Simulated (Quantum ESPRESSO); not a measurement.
# Quadrupole interaction in Cs3InI6

```xyz
10
Lattice="0.0000 6.5681 6.5681 6.5681 0.0000 6.5681 6.5681 6.5681 0.0000" Properties=species:S:1:pos:R:3 pbc="T T T"
Cs     9.8521     9.8521     9.8521
Cs     3.2840     3.2840     3.2840
Cs     6.5681     6.5681     6.5681
In     0.0000     0.0000     0.0000
I      2.9452     6.5681     6.5681
I     10.1909     6.5681     6.5681
I      6.5681     2.9452     6.5681
I      6.5681    10.1909     6.5680
I      6.5681     6.5681     2.9452
I      6.5681     6.5681    10.1909
```
The cell comes from the Materials Project (a computed structure). It is Cs3InI6 in Fm-3m; whether this form has been observed was not checked. Stability against distortions was not tested.

Principal values are ordered |Vxx| ≤ |Vyy| ≤ |Vzz|, η = (Vxx − Vyy)/Vzz, and C_Q = eQVzz/h is given by its size. Cores are frozen. I had no test against all-electron runs. Spin–orbit coupling is left out, a limit on I.

Quadrupole moments taken as inputs (sizes, barn, from the tables of PySCF and pymatgen): ¹³³Cs 0.00343, ¹¹⁵In 0.77, ¹²⁷I 0.696.

### Question
What do the calculations give at each independent site (field gradients by the PAW reconstruction of the field gradient on a scalar-relativistic PBE ground state (a modified build of Quantum ESPRESSO, JTH datasets), 20 Ha, k-mesh 3×3×3 through Γ)?

### Answer
```
site                         site symmetry  Vzz (a.u.)   η_Q  ∣C_Q∣ (MHz)
---------------------------  -------------  ----------  ----  -----------
Cs1 (atoms 1, 2)                      -43m           0     –    0 (¹³³Cs)
Cs2 (atom 3)                          m-3m           0     –    0 (¹³³Cs)
In (atom 4)                           m-3m           0     –    0 (¹¹⁵In)
I (atoms 5, 6, 7, 8, 9, 10)            4mm       4.011  0.00   656 (¹²⁷I)
```
